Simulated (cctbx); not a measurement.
**What resolution and counting buy: Mn2NiS4**

Space group P2/c (no. 13), a = 7.4130 Å, b = 6.3810 Å, c = 14.0700 Å, α = 90.00°, β = 119.78°, γ = 90.00°.

| atom | mult. | x | y | z | Ueq (Å²) |
| --- | --- | --- | --- | --- | --- |
| Ni1 | 2 | 1/2 | 0.4928 | 1/4 | 0.0233 |
| Ni2 | 2 | 0 | 0.8560 | 3/4 | 0.0210 |
| Mn1 | 2 | 0 | 0 | 1/2 | 0.0200 |
| Mn2 | 2 | 1/2 | 0 | 1/2 | 0.0244 |
| Mn3 | 4 | 0.2347 | 0.5122 | 0.4857 | 0.0278 |
| S1 | 4 | 0.8730 | 0.3128 | 0.3874 | 0.0283 |
| S2 | 4 | 0.6377 | 0.6754 | 0.6214 | 0.0298 |
| S3 | 4 | 0.3524 | 0.2347 | 0.6064 | 0.0283 |
| S4 | 4 | 0.1644 | 0.8634 | 0.4015 | 0.0295 |

The model is made up (kin elements in a known structure type, no relaxation), so it says nothing on whether the phase exists.

Five simulated data sets (cctbx; Mo Kα, λ = 0.71073 Å; 6 % proportional error) differ in resolution or exposure (noise floor 15 counts in the first three, 8 in the last two). Each is refined with the right model, isotropic at 1.1 Å and anisotropic otherwise. How do the figures of merit and the uncertainties move?

| d min (Å) | top counts | ⟨I/σ⟩ (unmerged, absences included) | unique | param. (scale apart) | Rint | R1 | GooF | largest s.u. xyz (fractional) | s.u. U of S1 (Å²) | largest error (Å) |
| --- | --- | --- | --- | --- | --- | --- | --- | --- | --- | --- |
| 1.1 | 70000 | 10.2 | 457 | 26 | 0.044 | 0.0261 | 1.70 | 0.00034 | 0.0006 | 0.0032 |
| 0.84 | 70000 | 8.7 | 1031 | 67 | 0.047 | 0.0186 | 0.91 | 0.00012 | 0.0004 | 0.0026 |
| 0.6 | 70000 | 5.8 | 2805 | 67 | 0.056 | 0.0261 | 0.92 | 0.00010 | 0.0002 | 0.0019 |
| 0.75 | 300 | 0.4 | 1440 | 67 | 0.632 | 0.1613 | 0.91 | 0.00450 | 0.0097 | 0.0623 |
| 0.75 | 3000 | 2.2 | 1440 | 67 | 0.161 | 0.0557 | 0.92 | 0.00056 | 0.0017 | 0.0076 |

GooF reaches 1.7 where the model lacks something that the data hold (anisotropy at the isotropic level, for one). The s.u. of U for S1 goes 0.0006, 0.0004, 0.0002 Å² with resolution and 0.0097, 0.0017 Å² with exposure.

The 1.1 Å row also differs in its displacement model, so it isn't a clean test of resolution.

Hardware for the 0.6 Å refinement: 0.68 s on 1 thread of Arm Neoverse N1, with other jobs on the host, peak memory 0.09 GiB.
